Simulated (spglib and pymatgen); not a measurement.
Simulated powder pattern, Co Kα, λ = 1.79026 Å (kinematic, ideal powder, no thermal factors, no anomalous dispersion; the 14 strongest lines at most, above 1 %, up to 2θ = 90°):

| 2θ (°) | I/Imax (%) |
|---|---|
| 20.22 | 99 |
| 22.89 | 36 |
| 30.62 | 43 |
| 30.73 | 40 |
| 32.50 | 86 |
| 38.58 | 46 |
| 43.15 | 42 |
| 46.47 | 62 |
| 46.77 | 65 |
| 46.80 | 60 |
| 47.49 | 100 |
| 47.56 | 86 |
| 53.35 | 73 |
| 68.86 | 33 |

Question: To which candidate does the pattern belong?
A. Y(Al5Ru)2, Cmcm (No. 63), a = 9.0211 Å, b = 10.1997 Å, c = 9.0755 Å, α = β = γ = 90.00°
B. YSi2Ru3, P6/mmm (No. 191), a = b = 5.5739 Å, c = 3.6355 Å, α = β = 90.00°, γ = 120.00°
C. Y6RuI10, P-1 (No. 2), a = 7.7206 Å, b = 9.6465 Å, c = 9.6769 Å, α = 107.22°, β = 96.76°, γ = 104.99°
D. Y2Ru2O7, Fd-3m, origin choice 1 (No. 227), a = b = c = 10.2621 Å, α = β = γ = 90.00°

Answer: A, Y(Al5Ru)2, Cmcm (No. 63), a = 9.0211 Å, b = 10.1997 Å, c = 9.0755 Å, α = β = γ = 90.00°

Other candidates: Y6RuI10, DFT-relaxed, Materials Project mp-28862; YSi2Ru3, DFT-relaxed, Materials Project mp-1024974; Y2Ru2O7, DFT-relaxed, Materials Project mp-20643.

Coordinates from mp-1207698 of the Materials Project (computed, not measured). By spglib and pymatgen, symprec 0.01 Å.
